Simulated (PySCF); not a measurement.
Gas-phase reaction: 4 SiHF + 4 SiH4 → 3 Si2H6 + 2 SiHF2

Computed with PySCF and rigid-rotor harmonic-oscillator thermochemistry at 1 bar. † marks an energy on the PBE0/def2-TZVP geometry and frequencies; other levels use their own. 6-31G* has spherical d functions here. Open shells (unrestricted): SiHF2 (multiplicity 2); the rest are closed-shell singlets. B3LYP is the form with VWN-RPA correlation. SiHF, SiHF2: computed as isolated molecules; such fragments, hydroxides, amides, oligomers or adducts are transient or little studied in the gas. The harmonic model lacks anharmonicity and excited electronic states, which grow with temperature; levels with a mode under 35 cm⁻¹ are left out. Internal rotation in Si2H6 is treated as a harmonic vibration of one conformer, which makes the entropy rough.

ΔH° and ΔS° at 298 K: B3LYP/6-31G* -429 kJ, -410 J/K; BLYP/def2-TZVP† -377 kJ, -409 J/K; HF/def2-TZVP† -484 kJ, -409 J/K; PBE/def2-TZVP† -498 kJ, -409 J/K; PBE0/def2-QZVP† -531 kJ, -409 J/K.

**Question.** With the heat capacities included, give log10 K (1 bar) at 800, 1000, 1600, 1800, 2500 K from B3LYP/6-31G*, BLYP/def2-TZVP†, HF/def2-TZVP†, PBE/def2-TZVP†, PBE0/def2-QZVP†.

**Answer.** 
```
T (K)  B3LYP/6-31G*  BLYP/def2-TZVP†  HF/def2-TZVP†  PBE/def2-TZVP†  PBE0/def2-QZVP†
-----  ------------  ---------------  -------------  --------------  ---------------
800             7.2              3.9           10.9            11.8             13.9
1000            1.9             -0.8            4.8             5.6              7.3
1600           -5.8             -7.3           -3.8            -3.4             -2.3
1800           -7.1             -8.5           -5.4            -5.0             -4.0
2500           -9.9            -10.9           -8.6            -8.4             -7.7
```
